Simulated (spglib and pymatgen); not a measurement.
```yaml
crystal:
  lattice:
    - [5.91908, 0.00000, 0.00000]
    - [-2.95954, 5.12607, 0.00000]
    - [0.00000, 0.00000, 4.76419]
  atoms:
    - { symbol: Ti, position: [0.00000, 0.00000, 0.00000] }
    - { symbol: Tl, position: [0.66667, 0.33333, 0.31259] }
    - { symbol: Tl, position: [0.33333, 0.66667, 0.68741] }
    - { symbol: F, position: [0.84779, 0.15221, 0.77892] }
    - { symbol: F, position: [0.15221, 0.84779, 0.22108] }
    - { symbol: F, position: [0.84779, 0.69558, 0.77892] }
    - { symbol: F, position: [0.15221, 0.30442, 0.22108] }
    - { symbol: F, position: [0.30442, 0.15221, 0.77892] }
    - { symbol: F, position: [0.69558, 0.84779, 0.22108] }
```

### Question
Give the reciprocal lattice vectors (with 2π) and the volume of the Brillouin zone.

### Answer
rows in 1/Å:
```
1.0615  0.6129  0.0000
0.0000  1.2257  0.0000
0.0000  0.0000  1.3188
```

Zone volume 1.716 Å⁻³.

### Question
How many irreducible k-points remain of a Γ-centred 12×12×8 mesh, with time reversal?

### Answer
131 of 1152.

Structure: Materials Project mp-10402, relaxed with DFT. Analysis: spglib and pymatgen, 0.01 Å.
